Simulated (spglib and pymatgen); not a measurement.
# CsEuBr₃: one structure

Space group Pnma (No. 62); a = 8.3982 Å, b = 11.7889 Å, c = 8.1682 Å, α = 90.00°, β = 90.00°, γ = 90.00°

```tsv
atom	site	symmetry	x	y	z
Cs	4c	.m.	0.0531	0.7500	0.0116
Eu	4b	-1	0.0000	0.0000	0.5000
Br	8d	1	0.2043	0.0338	0.7984
Br	4c	.m.	0.0080	0.2500	0.4353
```

Task: Compute the powder pattern for Cu Kα radiation (λ = 1.54184 Å).

Result: Simulated powder pattern, Cu Kα, λ = 1.54184 Å (kinematic, ideal powder, no thermal factors, no anomalous dispersion; the 30 strongest lines at most, above 1 %, up to 2θ = 90°):

| 2θ (°) | I/Imax (%) | hkl |
|---|---|---|
| 15.03 | 12 | (020) |
| 15.13 | 25 | (101) |
| 21.16 | 27 | (200) |
| 21.39 | 92 | (121) |
| 21.76 | 26 | (002) |
| 25.15 | 13 | (031) |
| 25.40 | 12 | (112) |
| 26.05 | 21 | (220) |
| 26.55 | 20 | (022) |
| 28.29 | 10 | (221) |
| 28.64 | 9.7 | (122) |
| 30.33 | 64 | (040) |
| 30.53 | 100 | (202) |
| 33.85 | 16 | (301) |
| 34.72 | 13 | (311) |
| 37.22 | 22 | (321) |
| 37.27 | 20 | (240) |
| 37.64 | 20 | (042) |
| 37.95 | 48 | (123) |
| 43.08 | 12 | (400) |
| 43.57 | 62 | (242) |
| 44.36 | 11 | (004) |
| 46.08 | 12 | (341) |
| 48.90 | 12 | (161) |
| 49.64 | 11 | (204)+(252) |
| 53.59 | 11 | (440) |
| 54.68 | 10 | (044) |
| 59.01 | 11 | (163) |
| 59.76 | 11 | (125) |
| 68.36 | 15 | (325) |

The structure is the DFT-relaxed one (GGA, GGA+U or r2SCAN) of Materials Project entry mp-638685. Analysis: spglib and pymatgen, 0.01 Å.
